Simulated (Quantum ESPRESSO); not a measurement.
# Electric field gradients in Cs2KSbF6 (changed cell)

```
CELL_PARAMETERS angstrom
      0.00000     4.77325     4.91789
      4.77325     0.00000     4.91789
      4.77325     4.77325     0.00000
ATOMIC_POSITIONS crystal
  K  0.50000 0.50000 0.50000
  Cs 0.75000 0.75000 0.75000
  Cs 0.25000 0.25000 0.25000
  Sb 0.00000 0.00000 0.00000
  F  0.76885 0.23115 0.23115
  F  0.23115 0.76885 0.76885
  F  0.23115 0.76885 0.23115
  F  0.76885 0.23115 0.76885
  F  0.22748 0.22748 0.77252
  F  0.77252 0.77252 0.22748
```
The cell was made here from a computed Materials Project entry: strained by +2 % along the cube axis and by -1 % across it, atoms relaxed (PBE without dispersion, pw.x of a modified build of Quantum ESPRESSO, symmetry kept). The parent is Cs2KSbF6 in Fm-3m; whether this form has been observed was not checked. Stability against distortions was not tested.

Principal values are ordered |Vxx| ≤ |Vyy| ≤ |Vzz|, η = (Vxx − Vyy)/Vzz, and C_Q = eQVzz/h is given by its size. Cores are frozen. Against all-electron runs on small test molecules, this scheme's |Vzz| missed by +10 % on K, −6 to +4 % (−29 % in KF) on F. Sb had no test against all-electron runs. Spin–orbit coupling is left out, a limit on Sb.

Quadrupole moments taken as inputs (sizes, barn, from the tables of PySCF and pymatgen): ³⁹K 0.0585, ¹³³Cs 0.00343, ¹²¹Sb 0.543.

Task: What do the calculations give at each independent site (field gradients by the PAW reconstruction of the field gradient on a scalar-relativistic PBE ground state (Quantum ESPRESSO, JTH datasets), 22.5 Ha, k-mesh 4×4×4 through Γ)?

Result: 
```csv
site,site symmetry,Vzz (10²¹ V/m²),η_Q,∣C_Q∣ (MHz)
K (atom 1),4/mmm,1.13,0.00,1.59 (³⁹K)
"Cs (atoms 2, 3)",-4m2,under 0.2,–,under 0.016 (¹³³Cs)
Sb (atom 4),4/mmm,1.52,0.00,20.0 (¹²¹Sb)
"F1 (atoms 5, 6, 7, 8)",m2m,4.82,0.05,–
"F2 (atoms 9, 10)",4mm,5.10,0.00,–
```
